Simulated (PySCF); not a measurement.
BH₃Na, SMILES [BH3-][Na], charge -1.

Geometry: B3LYP-D3(BJ)/def2-TZVPD.

All values below come from B3LYP-D3(BJ)/def2-TZVPD run with PySCF.

Frequencies are harmonic and unscaled.

Modes within 1.5 cm⁻¹ of each other (mostly degenerate sets) share a row, with their intensities summed.

| mode | ν (cm⁻¹) | IR (km/mol) | Raman (Å⁴/amu) | depolarisation | moving atoms (share of kinetic energy) |
|---|---|---|---|---|---|
| 1 | 199 | 0.4 | 325.2 | 0.26 | B 49 %, Na 38 %, H 14 % |
| 2–3 | 300 | 282.9 | 301.1 | 0.75 | H 96 % |
| 4 | 817 | 366.2 | 20182.7 | 0.06 | H 78 %, B 22 % |
| 5–6 | 1162 | 18.1 | 27.6 | 0.75 | H 90 %, B 10 % |
| 7 | 2485 | 403.3 | 3697.2 | 0.16 | H 100 % |
| 8–9 | 2586 | 61.7 | 77.2 | 0.75 | H 88 %, B 12 % |
